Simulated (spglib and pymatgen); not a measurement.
# Na$_{2}$Mn$_{2}$S$_{3}$: one structure

This cell was written in a non-standard basis with a shifted origin.

```yaml
crystal:
  lattice:
    - [-6.15671, 3.15752, 0.03984]
    - [2.56478, -9.64487, -10.99723]
    - [4.93969, -12.90054, -1.80587]
  atoms:
    - { symbol: Mn, position: [0.76795, 0.32591, 0.58582] }
    - { symbol: Mn, position: [0.65675, 0.59751, 0.87982] }
    - { symbol: Mn, position: [0.98495, 0.51791, 0.26022] }
    - { symbol: Mn, position: [0.43975, 0.40551, 0.20542] }
    - { symbol: Mn, position: [0.99455, 0.87811, 0.26022] }
    - { symbol: Mn, position: [0.56195, 0.17891, 0.87982] }
    - { symbol: Mn, position: [0.86275, 0.74451, 0.58582] }
    - { symbol: Mn, position: [0.43015, 0.04531, 0.20542] }
    - { symbol: Na, position: [0.25705, 0.77701, 0.90582] }
    - { symbol: Na, position: [0.41105, 0.95001, 0.55982] }
    - { symbol: Na, position: [0.10475, 0.39051, 0.87522] }
    - { symbol: Na, position: [0.31995, 0.53291, 0.59042] }
    - { symbol: Na, position: [0.01365, 0.97341, 0.90582] }
    - { symbol: Na, position: [0.89935, 0.24321, 0.16982] }
    - { symbol: Na, position: [0.16765, 0.14641, 0.55982] }
    - { symbol: Na, position: [0.52535, 0.68021, 0.29582] }
    - { symbol: S, position: [0.48635, 0.96201, 0.96002] }
    - { symbol: S, position: [0.92745, 0.52921, 0.88362] }
    - { symbol: S, position: [0.29885, 0.24341, 0.88362] }
    - { symbol: S, position: [0.70405, 0.38061, 0.16922] }
    - { symbol: S, position: [0.72065, 0.54281, 0.29642] }
    - { symbol: S, position: [0.53195, 0.18921, 0.50562] }
    - { symbol: S, position: [0.89275, 0.73421, 0.96002] }
    - { symbol: S, position: [0.49725, 0.39421, 0.58202] }
    - { symbol: S, position: [0.12585, 0.68001, 0.58202] }
    - { symbol: S, position: [0.33125, 0.81701, 0.29642] }
    - { symbol: S, position: [0.93835, 0.96141, 0.50562] }
    - { symbol: S, position: [0.09345, 0.10641, 0.16922] }
```

Problem. What is the symmetry of this crystal? Give space group, standard cell and sites.

Solution. Monoclinic, point group 2/m, Pearson symbol mS56; the primitive cell holds 28 atoms. Sites, in one of the equivalent choices of origin:

Space group C2/c (No. 15); a = 14.8506 Å, b = 13.3254 Å, c = 6.9193 Å, α = 90.00°, β = 117.02°, γ = 90.00°

| atom | site | symmetry | x | y | z |
|---|---|---|---|---|---|
| Na | 8f | 1 | 0.0982 | 0.0865 | 0.1283 |
| Na | 4e | 2 | 0.0000 | 0.2815 | 0.2500 |
| Na | 4e | 2 | 0.0000 | 0.5712 | 0.2500 |
| Mn | 8f | 1 | 0.3199 | 0.2363 | 0.2452 |
| Mn | 8f | 1 | 0.2093 | 0.4265 | 0.2974 |
| S | 8f | 1 | 0.1139 | 0.1136 | 0.5468 |
| S | 8f | 1 | 0.1371 | 0.2818 | 0.0553 |
| S | 8f | 1 | 0.1429 | 0.5754 | 0.0643 |

The structure is the DFT-relaxed one (GGA, GGA+U or r2SCAN) of Materials Project entry mp-28079. (spglib and pymatgen; tolerance 0.01 Å.)
